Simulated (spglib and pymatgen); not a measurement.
Space group P1 (No. 1); a = 4.855 Å, b = 7.082 Å, c = 8.337 Å, α = 88.24°, β = 89.49°, γ = 71.44°

```json
[
 {"atom": "Li", "site": "1a", "symmetry": "1", "x": "0.1726", "y": "0.3292", "z": "0.8592"},
 {"atom": "Li", "site": "1a", "symmetry": "1", "x": "0.8245", "y": "0.6701", "z": "0.3560"},
 {"atom": "Mn", "site": "1a", "symmetry": "1", "x": "0.7910", "y": "0.7282", "z": "0.9988"},
 {"atom": "V", "site": "1a", "symmetry": "1", "x": "0.2114", "y": "0.2747", "z": "0.4994"},
 {"atom": "P", "site": "1a", "symmetry": "1", "x": "0.4028", "y": "0.4773", "z": "0.1755"},
 {"atom": "P", "site": "1a", "symmetry": "1", "x": "0.2201", "y": "0.9090", "z": "0.7858"},
 {"atom": "P", "site": "1a", "symmetry": "1", "x": "0.7842", "y": "0.0877", "z": "0.2889"},
 {"atom": "P", "site": "1a", "symmetry": "1", "x": "0.6005", "y": "0.5193", "z": "0.6808"},
 {"atom": "O", "site": "1a", "symmetry": "1", "x": "0.0429", "y": "0.1567", "z": "0.3267"},
 {"atom": "O", "site": "1a", "symmetry": "1", "x": "0.1419", "y": "0.1113", "z": "0.6990"},
 {"atom": "O", "site": "1a", "symmetry": "1", "x": "0.1885", "y": "0.5222", "z": "0.0335"},
 {"atom": "O", "site": "1a", "symmetry": "1", "x": "0.2485", "y": "0.4950", "z": "0.3377"},
 {"atom": "O", "site": "1a", "symmetry": "1", "x": "0.3888", "y": "0.3982", "z": "0.6748"},
 {"atom": "O", "site": "1a", "symmetry": "1", "x": "0.5947", "y": "0.0896", "z": "0.4381"},
 {"atom": "O", "site": "1a", "symmetry": "1", "x": "0.5919", "y": "0.2476", "z": "0.1532"},
 {"atom": "O", "site": "1a", "symmetry": "1", "x": "0.4052", "y": "0.7520", "z": "0.6571"},
 {"atom": "O", "site": "1a", "symmetry": "1", "x": "0.4059", "y": "0.9039", "z": "0.9354"},
 {"atom": "O", "site": "1a", "symmetry": "1", "x": "0.6105", "y": "0.6029", "z": "0.1716"},
 {"atom": "O", "site": "1a", "symmetry": "1", "x": "0.7560", "y": "0.4935", "z": "0.8414"},
 {"atom": "O", "site": "1a", "symmetry": "1", "x": "0.8090", "y": "0.4866", "z": "0.5369"},
 {"atom": "O", "site": "1a", "symmetry": "1", "x": "0.8652", "y": "0.8883", "z": "0.2079"},
 {"atom": "O", "site": "1a", "symmetry": "1", "x": "0.9442", "y": "0.8567", "z": "0.8277"}
]
```

**Question.** List the strongest reflections for Ag Kα radiation (λ = 0.560885 Å).

**Answer.** Simulated powder pattern, Ag Kα, λ = 0.560885 Å (kinematic, ideal powder, no thermal factors, no anomalous dispersion; the 30 strongest lines at most, above 1 %, up to 2θ = 30°):

```json
[
 {"2θ (°)": "4.79", "d (Å)": "6.710", "I/Imax (%)": "21", "hkl": "(010)"},
 {"2θ (°)": "6.06", "d (Å)": "5.303", "I/Imax (%)": "100", "hkl": "(011)"},
 {"2θ (°)": "6.24", "d (Å)": "5.153", "I/Imax (%)": "92", "hkl": "(0 -1 1)"},
 {"2θ (°)": "7.98", "d (Å)": "4.029", "I/Imax (%)": "39", "hkl": "(-1 0 1)+(101)"},
 {"2θ (°)": "8.02", "d (Å)": "4.009", "I/Imax (%)": "42", "hkl": "(111)"},
 {"2θ (°)": "8.15", "d (Å)": "3.946", "I/Imax (%)": "44", "hkl": "(1 1 -1)"},
 {"2θ (°)": "8.97", "d (Å)": "3.588", "I/Imax (%)": "22", "hkl": "(012)"},
 {"2θ (°)": "9.21", "d (Å)": "3.494", "I/Imax (%)": "16", "hkl": "(0 -1 2)"},
 {"2θ (°)": "9.65", "d (Å)": "3.333", "I/Imax (%)": "39", "hkl": "(1 -1 0)"},
 {"2θ (°)": "10.23", "d (Å)": "3.145", "I/Imax (%)": "12", "hkl": "(021)"},
 {"2θ (°)": "10.34", "d (Å)": "3.111", "I/Imax (%)": "17", "hkl": "(-1 1 1)"},
 {"2θ (°)": "10.40", "d (Å)": "3.095", "I/Imax (%)": "55", "hkl": "(112)"},
 {"2θ (°)": "10.41", "d (Å)": "3.090", "I/Imax (%)": "9.5", "hkl": "(-1 0 2)"},
 {"2θ (°)": "10.42", "d (Å)": "3.088", "I/Imax (%)": "11", "hkl": "(102)"},
 {"2θ (°)": "10.45", "d (Å)": "3.078", "I/Imax (%)": "20", "hkl": "(1 -1 1)"},
 {"2θ (°)": "10.54", "d (Å)": "3.055", "I/Imax (%)": "28", "hkl": "(121)"},
 {"2θ (°)": "10.60", "d (Å)": "3.037", "I/Imax (%)": "52", "hkl": "(1 1 -2)"},
 {"2θ (°)": "10.74", "d (Å)": "2.998", "I/Imax (%)": "26", "hkl": "(1 2 -1)"},
 {"2θ (°)": "12.14", "d (Å)": "2.652", "I/Imax (%)": "14", "hkl": "(022)"},
 {"2θ (°)": "12.50", "d (Å)": "2.576", "I/Imax (%)": "12", "hkl": "(0 -2 2)"},
 {"2θ (°)": "13.56", "d (Å)": "2.375", "I/Imax (%)": "14", "hkl": "(1 -2 0)"},
 {"2θ (°)": "14.00", "d (Å)": "2.301", "I/Imax (%)": "11", "hkl": "(200)"},
 {"2θ (°)": "14.02", "d (Å)": "2.297", "I/Imax (%)": "12", "hkl": "(-1 2 1)"},
 {"2θ (°)": "14.18", "d (Å)": "2.272", "I/Imax (%)": "11", "hkl": "(1 -2 1)"},
 {"2θ (°)": "15.06", "d (Å)": "2.141", "I/Imax (%)": "15", "hkl": "(123)"},
 {"2θ (°)": "15.48", "d (Å)": "2.083", "I/Imax (%)": "18", "hkl": "(1 2 -3)+(004)"},
 {"2θ (°)": "18.26", "d (Å)": "1.768", "I/Imax (%)": "13", "hkl": "(033)+(-1 3 1)"},
 {"2θ (°)": "20.05", "d (Å)": "1.611", "I/Imax (%)": "13", "hkl": "(233)+(2 -1 3)"},
 {"2θ (°)": "20.53", "d (Å)": "1.573", "I/Imax (%)": "11", "hkl": "(2 3 -3)+(2 1 -4)"},
 {"2θ (°)": "21.56", "d (Å)": "1.500", "I/Imax (%)": "10", "hkl": "(3 1 -2)+(125)"}
]
```

Coordinates from mp-850939 of the Materials Project (computed, not measured). Worked out with spglib and pymatgen to 0.01 Å.
